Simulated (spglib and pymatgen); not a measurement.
Space group C2/c (No. 15); a = 10.1258 Å, b = 8.5521 Å, c = 5.4853 Å, α = 90.00°, β = 111.21°, γ = 90.00°

```
atom  site  symmetry       x       y       z
----  ----  --------  ------  ------  ------
Li      4e         2  0.0000  0.7242  0.2500
Cr      4e         2  0.0000  0.0854  0.2500
Ge      8f         1  0.2103  0.4047  0.2517
O       8f         1  0.1030  0.0914  0.6421
O       8f         1  0.1432  0.2181  0.2144
O       8f         1  0.3617  0.0315  0.0769
```

Task: With the formal charges Li +1, Cr +3, Ge +4, O -2, give the electrostatic site potentials and the Ewald energy per formula unit.

Result: Ewald energy -399.68 eV per LiCr(GeO3)2 (-38563 kJ/mol). Potentials: Li (4e) -16.28 V, Cr (4e) -35.76 V, Ge (8f) -44.59 V, O (8f at 0.103, 0.091, 0.642) 26.38 V, O (8f at 0.143, 0.218, 0.214) 25.75 V, O (8f at 0.362, 0.031, 0.077) 27.64 V (zero of potential: the cell average). This is the point-charge term alone, without repulsion, polarisation or covalency.

The structure is the DFT-relaxed one (GGA, GGA+U or r2SCAN) of Materials Project entry mp-1105411. (spglib and pymatgen; tolerance 0.01 Å.)
